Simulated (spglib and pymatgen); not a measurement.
Space group P4/nmm, origin choice 1 (No. 129); a = b = 4.5103 Å, c = 8.2678 Å, α = β = γ = 90.00°

```
atom  site  symmetry       x       y       z
----  ----  --------  ------  ------  ------
Pr      2c       4mm  0.5000  0.0000  0.2396
Te      2c       4mm  0.0000  0.5000  0.3643
Cl      2a      -4m2  0.0000  0.0000  0.0000
```

### Question
Generate every atomic position in the conventional cell.

### Answer
6 atoms, in fractional coordinates:

| atom | x | y | z |
|---|---|---|---|
| Pr | 0.0000 | 0.5000 | 0.7604 |
| Pr | 0.5000 | 0.0000 | 0.2396 |
| Te | 0.0000 | 0.5000 | 0.3643 |
| Te | 0.5000 | 0.0000 | 0.6357 |
| Cl | 0.0000 | 0.0000 | 0.0000 |
| Cl | 0.5000 | 0.5000 | 0.0000 |

Coordinates from mp-1018941 of the Materials Project (computed, not measured). By spglib and pymatgen, symprec 0.01 Å.
